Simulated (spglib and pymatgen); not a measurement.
The cell below is in an arbitrary setting: basis, origin, orientation and order of atoms are not standard.

```
CELL_PARAMETERS angstrom
      5.18246     0.00000     5.18246
      0.00000    -5.18246    -5.18246
      5.18246    10.36491     5.18246
ATOMIC_POSITIONS crystal
  Cl 0.56135 0.02355 0.92971
  Cl 0.10435 0.02355 0.92971
  Cl 0.10435 0.10955 0.47271
  Cl 0.56135 0.56655 0.47271
  Cl 0.56135 0.10955 0.47271
  Cl 0.10435 0.56655 0.92971
  Cs 0.58285 0.56655 0.95121
  Cs 0.08285 0.56655 0.45121
  Tc 0.33285 0.56655 0.70121
```

Problem. Determine the space group and list the independent atoms.

Solution. Cubic, point group m-3m, Pearson symbol cF36; the primitive cell holds 9 atoms. Sites, in one of the equivalent choices of origin:

Space group Fm-3m (No. 225); a = 10.3649 Å, b = 10.3649 Å, c = 10.3649 Å, α = 90.00°, β = 90.00°, γ = 90.00°

```
atom  site  symmetry       x       y       z
----  ----  --------  ------  ------  ------
Cs      8c      -43m  0.2500  0.2500  0.2500
Tc      4a      m-3m  0.0000  0.0000  0.0000
Cl     24e      4m.m  0.0000  0.0000  0.2285
```

The structure is the DFT-relaxed one (GGA, GGA+U or r2SCAN) of Materials Project entry mp-1205840. Analysis: spglib and pymatgen, 0.01 Å.
